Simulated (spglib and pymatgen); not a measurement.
Space group I4₁/amd, origin choice 1 (No. 141); a = 7.0542 Å, b = 7.0542 Å, c = 6.2781 Å, α = 90.00°, β = 90.00°, γ = 90.00°

| atom | site | symmetry | x | y | z |
|---|---|---|---|---|---|
| Ce | 4b | -4m2 | 0.0000 | 0.0000 | 0.5000 |
| Si | 4a | -4m2 | 0.0000 | 0.0000 | 0.0000 |
| O | 16h | .m. | 0.1788 | 0.0000 | 0.1692 |

**Question.** Which reflections appear in the electron diffraction pattern down [101]?

**Answer.** one of each Friedel pair, out to 0.90 1/Å (kinematic intensities, thin crystal, no double diffraction; above 0.5 % of the strongest):

```tsv
hkl	g (1/Å)	d (Å)	I (%)
1 0 -1	0.213	4.690	10
020	0.284	3.527	100
1 2 -1	0.355	2.819	1.4
1 -2 -1	0.355	2.819	1.4
2 0 -2	0.426	2.345	7.1
040	0.567	1.764	35
1 4 -1	0.606	1.651	0.8
1 -4 -1	0.606	1.651	0.8
3 0 -3	0.640	1.563	2.7
060	0.851	1.176	22
4 0 -4	0.853	1.172	6.5
1 6 -1	0.877	1.140	0.8
1 -6 -1	0.877	1.140	0.8
4 2 -4	0.899	1.113	9.1
4 -2 -4	0.899	1.113	9.1
```

Structure: Materials Project mp-10523, relaxed with DFT. Worked out with spglib and pymatgen to 0.01 Å.
